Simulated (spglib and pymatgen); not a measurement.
Space group R-3m, hexagonal axes (No. 166); a = b = 5.2447 Å, c = 12.9599 Å, α = β = 90.00°, γ = 120.00°

| atom | site | symmetry | x | y | z |
|---|---|---|---|---|---|
| Ho | 6c | 3m | 0.0000 | 0.0000 | 0.3777 |
| Al | 3a | -3m | 0.0000 | 0.0000 | 0.0000 |
| Fe | 9d | .2/m | 0.5000 | 0.5000 | 0.5000 |

Task: How many optical modes are there at Γ, of which symmetry, and which show in IR and Raman spectra?

Result: Point group -3m, 6 atoms in the primitive cell, 18 modes. Γ = A1g + Eg + A1u + 4A2u + 5Eu. Acoustic: A2u + Eu. IR active: 3A2u + 4Eu. Raman active: A1g + Eg. Silent: A1u. (Labels as in phonopy's character tables, standard setting.)

Task: Which tensor components does the point group allow?

Result: 
```
Item                                                                                                   Value
------------------------  ----------------------------------------------------------------------------------
Point group                                                                                              -3m
Centre of inversion                                                                                      yes
Chiral (Sohncke) group                                                                                    no
Spontaneous polarisation                                                                           forbidden
Dielectric tensor                                                      2 independent; non-zero ε11, ε22, ε33
Piezoelectric tensor                                                                                all zero
Elastic tensor            6 independent; non-zero C11, C12, C13, C14, C22, C23, C24, C33, C44, C55, C56, C66
```

(Cartesian frame: a along x, b in the xy plane; Voigt indices.)

Structure: Materials Project mp-1223966, relaxed with DFT. (spglib and pymatgen; tolerance 0.01 Å.)
